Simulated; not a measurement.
Input for the program: R-r2SCAN/def2-TZVPPD on PH3 (SMILES P) with ghost functions, monomers drawn apart or pushed together. Files ending in .json are basis or fitting sets from the Basis Set Exchange.

Input for the program:
```yaml
crystal:
  periodic: [false, false, false]
  atoms:
    - {symbol: P, position_ang: [-0.42108893, 0.09915335, 0.32329410]}
    - {symbol: H, position_ang: [-1.76833020, 0.27508622, -0.07530665]}
    - {symbol: H, position_ang: [0.04392685, 1.26213549, -0.33703987]}
    - {symbol: H, position_ang: [-0.10115454, -0.77226859, -0.74561368]}
basis:
  gaussian:
    orbitals: def2-TZVPPD.json
    ghost_atoms:
      - {symbol: C, position_ang: [-0.30376014, 0.43861221, 4.71776531]}
      - {symbol: O, position_ang: [0.36157872, -0.63305599, 4.07367063]}
      - {symbol: H, position_ang: [0.11134199, 1.41446514, 4.43764638]}
      - {symbol: H, position_ang: [-0.16619186, 0.30550930, 5.79067763]}
      - {symbol: H, position_ang: [-1.38052027, 0.44540943, 4.50883981]}
      - {symbol: H, position_ang: [0.24310294, -0.52929112, 3.11962274]}
hamiltonian:
  xc: {name: r2SCAN}
scf: {lower_state_search: off}
```

The log:

```
Functional definition: r2SCAN
[...]
these checks for a lower state are left out or cut short: stability, starts, cluster_reference, orbital_swaps, neighbouring_geometries, increment
integrals: 0.13 GiB planned
1039 factors; their error is unknown
mean field: 1.03 GiB planned
mean field evaluation 1: about -9336.1599 eV, gradient 1.4e1 eV
mean field evaluation 2: about -9336.4698 eV, gradient 1.2e1 eV
mean field evaluation 4: about -9336.8103 eV, gradient 4.3e-1 eV
mean field evaluation 8: about -9336.7905 eV, gradient 6.2e-3 eV
mean field -9336.79050184 eV, -343.1207222385 hartree, gradient 4.3e-6 eV, S^2 0.000000; 0 other end points of the search recorded, 0 dependent functions left out
reference -9336.79051446 eV, -343.1207227024 hartree; 9, 9 occupied and 235, 235 virtual orbitals, 1039 factors
Total energy: -9336.79051446 eV, -343.1207227024 hartree
Checks for a lower state left out: stability, starts, cluster_reference, orbital_swaps, neighbouring_geometries, increment
```

Self-consistency was reached.

Cost: very roughly 2.8 core-seconds.
